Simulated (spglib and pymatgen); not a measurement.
HoSeO3F: monoclinic, a = 6.6399 Å, b = 6.9645 Å, c = 7.2406 Å, α = 90.00°, β = 98.56°, γ = 90.00°.

**Question.** Give the spacings of the planes (001) and (-2 1 2) and the angle between them.

**Answer.** d(001) = 7.160 Å, d(-2 1 2) = 2.454 Å, angle between normals 55.0°; both lie in the zone [-1 -2 0].

**Question.** Give the spacings of the planes (113) and (111) and the angle between them.

**Answer.** d(113) = 2.048 Å, d(111) = 3.789 Å, angle between normals 26.8°; both lie in the zone [-1 1 0].

**Question.** Give the spacings of the planes (011) and (203) and the angle between them.

**Answer.** d(011) = 4.992 Å, d(203) = 1.807 Å, angle between normals 54.2°; both lie in the zone [3 2 -2].

The structure is the DFT-relaxed one (GGA, GGA+U or r2SCAN) of Materials Project entry mp-558538. By spglib and pymatgen, symprec 0.01 Å.
